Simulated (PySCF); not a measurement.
Gas-phase reaction: 3 C₂H₂ (acetylene) + 2 H = 2 C₃H₄ (propyne)

Computed with PySCF and rigid-rotor harmonic-oscillator thermochemistry at 1 bar. Table values come from the NASA 1993 polynomials. † marks an energy on the PBE0/def2-TZVP geometry and frequencies. CCSD(T) freezes the core. Open shells (unrestricted): H (multiplicity 2); the rest are closed-shell singlets. B3LYP is the form with VWN-RPA correlation. CCSD(T) isn't extrapolated to the basis-set limit.

B3LYP/def2-TZVP† gives ΔH°(298 K) = -756.7 kJ.

Question: What does CCSD(T)/def2-SVP† give, and where does the table lie?

Answer: CCSD(T)/def2-SVP†: -744.7 kJ. Table: -751.6 kJ.
